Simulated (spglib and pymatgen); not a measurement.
# ScHCl: a form to analyse

A powder of ScHCl is trigonal.

Simulated powder pattern, Ag Kα, λ = 0.560885 Å (kinematic, ideal powder, no thermal factors, no anomalous dispersion; the 18 strongest lines at most, above 1 %, up to 2θ = 30°):

```json
[
 {"2θ (°)": "3.48", "I/Imax (%)": "33"},
 {"2θ (°)": "6.97", "I/Imax (%)": "22"},
 {"2θ (°)": "11.61", "I/Imax (%)": "100"},
 {"2θ (°)": "13.40", "I/Imax (%)": "11"},
 {"2θ (°)": "13.96", "I/Imax (%)": "6.4"},
 {"2θ (°)": "14.14", "I/Imax (%)": "36"},
 {"2θ (°)": "15.78", "I/Imax (%)": "15"},
 {"2θ (°)": "16.66", "I/Imax (%)": "12"},
 {"2θ (°)": "17.47", "I/Imax (%)": "5.0"},
 {"2θ (°)": "18.47", "I/Imax (%)": "29"},
 {"2θ (°)": "19.50", "I/Imax (%)": "8.5"},
 {"2θ (°)": "19.76", "I/Imax (%)": "6.7"},
 {"2θ (°)": "21.87", "I/Imax (%)": "14"},
 {"2θ (°)": "23.22", "I/Imax (%)": "7.5"},
 {"2θ (°)": "23.33", "I/Imax (%)": "7.5"},
 {"2θ (°)": "25.53", "I/Imax (%)": "8.6"},
 {"2θ (°)": "28.77", "I/Imax (%)": "11"},
 {"2θ (°)": "29.92", "I/Imax (%)": "6.4"}
]
```

**Question.** What lattice and cell parameters give these lines?

**Answer.** Centring R, a = b = 3.495 Å, c = 27.695 Å, α = β = 90.00°, γ = 120.00°. Lines: 3.48° (0003), 6.97° (0006), 11.61° (1 0 -1 4), 13.40° (1 0 -1 7), 13.96° (0 0 0 12), 14.14° (0 1 -1 8), 15.78° (1 0 -1 10), 16.66° (0 1 -1 11), 17.47° (0 0 0 15), 18.47° (1 1 -2 0), 19.50° (0 1 -1 14), 19.76° (1 1 -2 6), 21.87° (0 2 -2 4), 23.22° (1 1 -2 12), 23.33° (2 0 -2 8), 25.53° (1 1 -2 15), 28.77° (2 1 -3 4), 29.92° (1 2 -3 8). The structure behind the pattern has space group R-3m, hexagonal axes (No. 166); the lines alone need not fix it.

The structure is the DFT-relaxed one (GGA, GGA+U or r2SCAN) of Materials Project entry mp-24081. By spglib and pymatgen, symprec 0.01 Å.
